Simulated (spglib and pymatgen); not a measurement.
Total pair distribution g(r) of the ideal crystal, all pairs weighted alike, broadened by a Gaussian of σ = 0.08 Å:

| r (Å) | g(r) |
|---|---|
| 1.9 | 0.00 |
| 2.0 | 0.08 |
| 2.1 | 1.00 |
| 2.2 | 3.05 |
| 2.3 | 2.19 |
| 2.4 | 0.38 |
| 2.5 | 0.02 |
| 2.6 | 0.03 |
| 2.7 | 0.23 |
| 2.8 | 0.38 |
| 2.9 | 0.15 |
| 3.0 | 0.04 |
| 3.1 | 0.31 |
| 3.2 | 1.21 |
| 3.3 | 2.16 |
| 3.4 | 2.29 |
| 3.5 | 1.64 |
| 3.6 | 1.54 |
| 3.7 | 1.99 |
| 3.8 | 1.64 |
| 3.9 | 1.17 |
| 4.0 | 1.39 |
| 4.1 | 1.21 |
| 4.2 | 0.88 |
| 4.3 | 0.73 |
| 4.4 | 1.02 |
| 4.5 | 1.21 |
| 4.6 | 1.04 |
| 4.7 | 0.94 |
| 4.8 | 0.71 |
| 4.9 | 0.46 |
| 5.0 | 0.36 |
| 5.1 | 0.40 |
| 5.2 | 0.50 |
| 5.3 | 0.56 |
| 5.4 | 0.85 |
| 5.5 | 0.96 |
| 5.6 | 0.95 |
| 5.7 | 0.96 |
| 5.8 | 0.84 |
| 5.9 | 0.86 |
| 6.0 | 1.21 |

**Question.** To which candidate does the pair distribution belong?
A. Rb4In2S5, P-1 (No. 2), a = 7.6534 Å, b = 9.4085 Å, c = 10.9142 Å, α = 72.95°, β = 70.92°, γ = 85.63°
B. Rb4Fe2S5, P-1 (No. 2), a = 7.5081 Å, b = 8.4627 Å, c = 10.3740 Å, α = 77.81°, β = 84.29°, γ = 80.41°
C. Ta9(FeS3)2, P-62m (No. 189), a = b = 10.2518 Å, c = 3.2921 Å, α = β = 90.00°, γ = 120.00°
D. Na6FeS4, P6₃mc (No. 186), a = b = 8.9466 Å, c = 6.9474 Å, α = β = 90.00°, γ = 120.00°

**Answer.** B, Rb4Fe2S5, P-1 (No. 2), a = 7.5081 Å, b = 8.4627 Å, c = 10.3740 Å, α = 77.81°, β = 84.29°, γ = 80.41°

Other candidates: Na6FeS4, DFT-relaxed, Materials Project mp-9266; Rb4In2S5, DFT-relaxed, Materials Project mp-27670; Ta9(FeS3)2, DFT-relaxed, Materials Project mp-615821.

Coordinates from mp-1191800 of the Materials Project (computed, not measured). Analysis: spglib and pymatgen, 0.01 Å.
